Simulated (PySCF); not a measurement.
Gas-phase reaction: SiCl₄ + 2 HCl → SiH₂Cl + 5 Cl

Method: PySCF energies (xtb for GFN2) plus ideal-gas RRHO corrections (1 bar). † marks an energy on the PBE0/def2-TZVP geometry and frequencies; other levels use their own. CCSD(T) freezes the core. 6-31G* has spherical d functions here. Open shells (unrestricted): SiH₂Cl (multiplicity 2), Cl (multiplicity 2, electronic degeneracy 6); the rest are closed-shell singlets. GFN2 has no spin-polarisation term. Spin-orbit splitting is ignored; it lowers the true energy and changes the entropy of Cl. SiH₂Cl: computed as isolated molecules; such fragments, hydroxides, amides, oligomers or adducts are transient or little studied in the gas. CCSD(T) isn't extrapolated to the basis-set limit; its ΔH°(298 K) is 1321.8 kJ in def2-SVP and 1430.2 kJ in def2-TZVPP. The harmonic model lacks anharmonicity and excited electronic states, which grow with temperature; levels with a mode under 35 cm⁻¹ are left out.

```json
[
 {"level": "CCSD(T)/def2-TZVPP†", "ΔE electronic, kJ": "1437", "ΔH°(298 K), kJ": "1430", "ΔS°(298 K), J/K": "398", "ΔG°(1200 K), kJ": "950"},
 {"level": "GFN2-xTB", "ΔE electronic, kJ": "1312", "ΔH°(298 K), kJ": "1313", "ΔS°(298 K), J/K": "388", "ΔG°(1200 K), kJ": "844"},
 {"level": "HF/6-31G*", "ΔE electronic, kJ": "952", "ΔH°(298 K), kJ": "947", "ΔS°(298 K), J/K": "402", "ΔG°(1200 K), kJ": "462"},
 {"level": "M06-2X/def2-TZVP†", "ΔE electronic, kJ": "1480", "ΔH°(298 K), kJ": "1474", "ΔS°(298 K), J/K": "398", "ΔG°(1200 K), kJ": "994"},
 {"level": "PBE0/def2-QZVP†", "ΔE electronic, kJ": "1473", "ΔH°(298 K), kJ": "1466", "ΔS°(298 K), J/K": "398", "ΔG°(1200 K), kJ": "986"},
 {"level": "ωB97M-V/def2-TZVP†", "ΔE electronic, kJ": "1510", "ΔH°(298 K), kJ": "1503", "ΔS°(298 K), J/K": "398", "ΔG°(1200 K), kJ": "1023"},
 {"level": "ωB97X-V/def2-TZVP†", "ΔE electronic, kJ": "1484", "ΔH°(298 K), kJ": "1478", "ΔS°(298 K), J/K": "398", "ΔG°(1200 K), kJ": "997"}
]
```
ΔH° is lowest at HF/6-31G* and highest at ωB97M-V/def2-TZVP†. No reference value is set beside these.
